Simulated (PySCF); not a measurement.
HMoO, neutral, multiplicity 6. Atoms are numbered in the order given.

```xyz
3

Mo     0.0044    -0.3491     0.0000
O     -0.1143     1.5746     0.0000
H      0.7289     2.0648     0.0000
```
Charge 0, spin multiplicity 6.

Coordinates come from a PBE-D3(BJ)/def2-TZVPD optimisation. The spin state was assumed, not searched. The def2 effective core potentials stand for the cores of Mo; spin–orbit coupling is left out.

Computed with r2SCAN/def2-TZVPD in PySCF.

Mulliken values depend strongly on the basis, most of all with diffuse functions as here. ESP charges are fitted to the potential on shells at 1.4 to 2.0 van der Waals radii. Atomic charges (e):

| atom | Mulliken | ESP fit | Mulliken spin |
|---|---|---|---|
| Mo1 | 0.49 | (withheld) | 5.07 |
| O2 | -0.76 | (withheld) | -0.12 |
| H3 | 0.27 | (withheld) | 0.05 |

**Question.** Some entries are withheld; supply them. (Estimate from the structure and the level; the computed values follow.)

**Answer.** 
- Mo1, ESP fit: 0.26
- O2, ESP fit: -0.58
- H3, ESP fit: 0.32
